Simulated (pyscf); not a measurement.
Elementary routes open to `[SiH3][S][GeH3]` + `[BrH]` in the gas phase (singlet surface):
A. `[SiH3][Br]` + `[SH][GeH3]` (S–Si, Br–H broken; Br–Si, H–S formed)
B. `[SiH3][SH]` + `[GeH3][Br]` (Ge–S, Br–H broken; H–S, Br–Ge formed)

Single points on ωB97X-D3(BJ)/def2-SVP structures (PySCF, gas phase).

**Question.** Rank the routes by free-energy barrier at 1200 K, lowest first, for ωB97M-D3(BJ)/def2-TZVP energies (ideal gas, 1 atm, RRHO with modes under 100 cm⁻¹ raised to 100, one conformer, R ln 2 for chiral ones without a mode under 150 cm⁻¹).

**Answer.** A (2.86 eV), B (2.90 eV)

Route A is the fastest of these, ahead of the next by 0.04 eV. The most stable products are those of A (ΔG = -0.34 eV), so kinetics and thermodynamics agree. At 298 K A is still the fastest. A: On the reactant side the descent ends in a complex, 0.21 eV under the separated species and 0.96 eV under the saddle at ωB97X-D3(BJ)/def2-TZVP. On the product side the descent ends in a complex (not fully relaxed), 0.20 eV under the separated species and 1.23 eV under the saddle at ωB97X-D3(BJ)/def2-TZVP. B: On the reactant side the descent ends in a complex, 0.22 eV under the separated species and 1.09 eV under the saddle at ωB97X-D3(BJ)/def2-TZVP. On the product side the descent ends in a complex, 0.20 eV under the separated species and 1.37 eV under the saddle at ωB97X-D3(BJ)/def2-TZVP. Only these routes are compared; each barrier is that of the saddle found, and lower ones may exist. Elements up to Kr have no core potential and no relativistic terms here.
